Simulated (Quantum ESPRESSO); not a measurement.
```
GaNaF6H8N2
1.0
    0.00000     4.28564     4.28564
    4.28564     0.00000     4.28564
    4.28564     4.28564     0.00000
Na Ga H N F
1 1 8 2 6
Direct
  0.50000   0.50000   0.50000
  0.00000   0.00000   0.00000
  0.18066   0.18066   0.45802
  0.81934   0.81934   0.54198
  0.81934   0.54198   0.81934
  0.18066   0.45802   0.18066
  0.18066   0.18066   0.18066
  0.81934   0.81934   0.81934
  0.54198   0.81934   0.81934
  0.45802   0.18066   0.18066
  0.25000   0.25000   0.25000
  0.75000   0.75000   0.75000
  0.77525   0.22475   0.77525
  0.22475   0.77525   0.22475
  0.77525   0.22475   0.22475
  0.22475   0.77525   0.77525
  0.77525   0.77525   0.22475
  0.22475   0.22475   0.77525
```
Geometry: a computed entry of the Materials Project; it was not checked against measured cells. It is NaGaH8(NF3)2 in Fm-3m; whether this form has been observed was not checked. Stability against distortions was not tested.

A lattice sum over point charges, one formal value an element (Na +1, Ga +3, H +1, N -3, F -1), with no Sternheimer factor, costs far less than a self-consistent run. Taken along the main axis of each site's self-consistent tensor, it gives:

| site | V along that axis, point charges (a.u.) |
|---|---|
| H (atoms 3, 4, 5, 6, 7, 8, …) | -0.701 |
| F (atoms 13, 14, 15, 16, 17, 18) | 0.103 |

Task: How do the values of the PAW reconstruction of the field gradient on a scalar-relativistic PBE ground state (a modified build of Quantum ESPRESSO, JTH datasets) compare?

Result: 
| site | Vzz, PAW (a.u.) | PAW over point charges |
|---|---|---|
| H | 0.314 | -0.4 |
| F | 0.935 | 9.1 |
Along that axis the sign differs on H.  Cores are frozen. Against all-electron runs on small test molecules, this scheme's |Vzz| missed by −3 to +1 % on H, −6 to +4 % (−29 % in KF) on F.
